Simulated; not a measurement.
# Mo(110) / 1 layer V(110) / Mo(110): resistance against film thickness, part 2 of 2

Aim: what a thin film of another metal adds to the resistance, first Mo(110) / 1 layer V(110) / Mo(110).

unnamed code; plane-wave DFT, LDA, PAW files; ballistic transport by layer matching (Landauer), zero bias; PAW set soft_1.

So far. Step 5 (With 7 layers, k-mesh 15×15×1, film layers 7): The conductance of the junction is 7.3e14 S/m², 1.8 % under the 7.5e14 S/m² of the last finished run, within the error estimates, leads' steps apart, of 7.6 and 7.4 %.

**6. With 9 layers, k-mesh 15×15×1, film layers 9**

The stack now holds 9 film layers; the k-mesh follows the cell, and the energies span -0.27 to 0.27 eV.

System of this step: Mo(110) / 9 layers V(110) / Mo(110). The cell holds 18 atoms: 9 Mo and 9 V. Cell: a = 2.725 Å, b = 2.725 Å, c = 37.832 Å, α = 90.0°, β = 90.0°, γ = 109.5°. It derives from Mo and V. Regions: lead, 9 atoms (9 Mo); films, 9 atoms (9 V). The structure is stacked along c, and the current runs across the ab planes.

input.yaml

```yaml
crystal:
  lattice:
    - [1.5735, -2.2252650404, 0.0]
    - [1.5735, 2.2252650404, 0.0]
    - [0.0, 0.0, 37.8323369386]
  atoms:
    - { symbol: Mo, position: [0.0, 0.0, 0.0294095636] }
    - { symbol: Mo, position: [0.5, 0.5, 0.0882286909] }
    - { symbol: Mo, position: [0.0, 0.0, 0.1470478181] }
    - { symbol: Mo, position: [0.5, 0.5, 0.2058669454] }
    - { symbol: V, position: [0.0, 0.0, 0.2614225009] }
    - { symbol: V, position: [0.5, 0.5, 0.3137144848] }
    - { symbol: V, position: [0.0, 0.0, 0.3660064686] }
    - { symbol: V, position: [0.5, 0.5, 0.4182984525] }
    - { symbol: V, position: [0.0, 0.0, 0.4705904364] }
    - { symbol: V, position: [0.5, 0.5, 0.5228824202] }
    - { symbol: V, position: [0.0, 0.0, 0.5751744041] }
    - { symbol: V, position: [0.5, 0.5, 0.627466388] }
    - { symbol: V, position: [0.0, 0.0, 0.6797583718] }
    - { symbol: Mo, position: [0.5, 0.5, 0.7353139274] }
    - { symbol: Mo, position: [0.0, 0.0, 0.7941330546] }
    - { symbol: Mo, position: [0.5, 0.5, 0.8529521819] }
    - { symbol: Mo, position: [0.0, 0.0, 0.9117713091] }
    - { symbol: Mo, position: [0.5, 0.5, 0.9705904364] }
kpoints:
  mp_grid: { grid: [15, 15, 1] }
hamiltonian:
  xc: lda
  pseudopotentials: { kind: paw, paw: { folder: soft_1 }, xc_functional: pbe }
scf:
  occupations: { method: fermi_dirac, width: 0.1 }
output:
  transmission:
    leads: [[0, 1]]
    kmesh: [28, 28]
    e_range: [-0.27, 0.27]
    de: 0.036
  write_potential: true
  write_density: true
  volumetric_format: npy
```

The run is started by

```console
$ dft run input.yaml --threads 4 --pin off --max-ram 8192MiB --backend cpu --events-out ev --progress --plain --runs-dir out
```

It took 3.4 min on 4 threads of Intel Xeon Platinum 8488C (Sapphire Rapids), shared host; peak memory 2.2 GiB; 12 min of CPU time.

This step gave:

```yaml
free_energy: -69329.8268 eV
energy_at_zero_smearing: -69329.5091 eV
fermi_energy: 18.40 eV
step_of_the_lead_s_potential: 5.4 meV
estimated_errors_of_the_lead_s_conductance: 0, 6.5, 3.6 % (band edges, k-mesh, distance from neutral)
lead_conductance_per_cell: 1.087 G₀
conductance_of_the_junction: 7.29e14 S/m²
junction_conductance_per_cell: 0.6585 G₀
estimated_errors_of_the_junction_s_conductance: 0.5, 0.9, 7.8, 3.6, 0.4 % (energy step, band edges, k-mesh, leads' steps, distance from neutral)
area_resistance_that_the_stack_adds_contact_term_taken_off_spin_by_spin: 0.5413 fΩ m²
```

Per spin. Table of transmission, zone mean by energy, zero at the Fermi level:

```csv
energy (eV),"transmission, zone mean"
-0.270,0.645
-0.234,0.654
-0.198,0.676
-0.162,0.666
-0.126,0.666
-0.090,0.661
-0.054,0.658
-0.018,0.658
0.018,0.663
0.054,0.653
0.090,0.649
0.126,0.631
0.162,0.613
0.198,0.618
0.234,0.604
0.270,0.578
```

The conductance of the junction is 7.3e14 S/m², 0.43 % under the 7.3e14 S/m² of the last finished run, within the error estimates, leads' steps apart, of 7.4 and 7.8 %.

**7. All levels side by side**

Times are for 4 threads of Intel Xeon Platinum 8488C (Sapphire Rapids), shared host. The series side by side:

```
no.  film layers  area resistance that the stack adds (contact term taken off, spin by spin) (fΩ m²)  conductance of the junction (S/m²)     time  memory (GiB)
  1            1                                                                              0.2969                             8.88e14  3.9 min           1.6
  2            3                                                                              0.5462                             7.25e14  2.2 min           1.2
  3            5                                                                              0.5130                             7.45e14  2.5 min           1.5
  4            7                                                                              0.5363                             7.32e14  2.7 min           1.9
  5            9                                                                              0.5413                             7.29e14  3.4 min           2.2
```

**8. With 3 layers**

The run is repeated with changed settings as a check of sensitivity.

This step: plane-wave DFT, LDA, PAW files; ballistic transport by layer matching (Landauer), zero bias; changed: output.transmission.e_range = [0, 2], output.transmission.de = 0.035, output.transmission.kmesh = [7, 7]; PAW set soft_1.

System of this step: Mo(110) / 3 layers V(110) / Mo(110). The cell holds 12 atoms: 9 Mo and 3 V. Cell: a = 2.725 Å, b = 2.725 Å, c = 25.962 Å, α = 90.0°, β = 90.0°, γ = 109.5°. It derives from Mo and V. Regions: lead, 9 atoms (9 Mo); films, 3 atoms (3 V). The structure is stacked along c, and the current runs across the ab planes.

input.yaml

```yaml
crystal:
  lattice:
    - [1.5735, -2.2252650404, 0.0]
    - [1.5735, 2.2252650404, 0.0]
    - [0.0, 0.0, 25.9623692219]
  atoms:
    - { symbol: Mo, position: [0.0, 0.0, 0.042855585] }
    - { symbol: Mo, position: [0.5, 0.5, 0.1285667549] }
    - { symbol: Mo, position: [0.0, 0.0, 0.2142779248] }
    - { symbol: Mo, position: [0.5, 0.5, 0.2999890948] }
    - { symbol: V, position: [0.0, 0.0, 0.3809445915] }
    - { symbol: V, position: [0.5, 0.5, 0.457144415] }
    - { symbol: V, position: [0.0, 0.0, 0.5333442385] }
    - { symbol: Mo, position: [0.5, 0.5, 0.6142997353] }
    - { symbol: Mo, position: [0.0, 0.0, 0.7000109052] }
    - { symbol: Mo, position: [0.5, 0.5, 0.7857220752] }
    - { symbol: Mo, position: [0.0, 0.0, 0.8714332451] }
    - { symbol: Mo, position: [0.5, 0.5, 0.957144415] }
kpoints:
  mp_grid: { grid: [15, 15, 1] }
hamiltonian:
  xc: lda
  pseudopotentials: { kind: paw, paw: { folder: soft_1 }, xc_functional: pbe }
scf:
  occupations: { method: fermi_dirac, width: 0.1 }
output:
  transmission: { leads: [[0, 1]], kmesh: [7, 7], e_range: [0, 2], de: 0.035 }
  write_potential: true
  write_density: true
  volumetric_format: npy
```

The job ended after 40 s (4 threads; peak memory 1.2 GiB).

Residual by cycle:

cycle, log10 residual and a bar from the least value:
```
        1        3.9 ##############################
        2        2.4 ##########################
        3        2.1 ##########################
        4        1.2 ########################
        5        0.0 ####################
        6       -0.9 ##################
        8       -1.9 ################
        9       -3.3 ############
       10       -4.4 ##########
       11       -5.6 #######
       12       -6.6 ####
       13       -8.3
```

The run finished with changed settings (output.transmission.e_range = [0, 2], output.transmission.de = 0.035 and output.transmission.kmesh = [7, 7]); it serves as a test.

**9. Results**

* area resistance, 1 layer: 0.297 fΩ m²
* area resistance, 3 layers: 0.546 fΩ m²
* area resistance, 5 layers: 0.513 fΩ m²
* area resistance, 7 layers: 0.536 fΩ m²
* area resistance, 9 layers: 0.541 fΩ m²

In words: The stack adds 0.30 fΩ m² with 1 layer and 0.54 fΩ m² with 9. From 3 layers on no step exceeds the two runs' error estimates together, as expected where only the two interfaces scatter; half the mean, 0.27 fΩ m², is a rough coherent figure for one interface. Atoms sit on ideal sites and aren't relaxed. V(110) is stretched by 4.0 % in plane to fit Mo(110).

[Logs are printed without paths, hosts, clocks, repeated set-up lines and the standing remarks that a program may print on its own settings, such as how far it seeks lower states.]

[Hosts, paths, dates, database ids (printed as entryN), source tags and the programs' standing remarks are cut or masked in the printed files.]
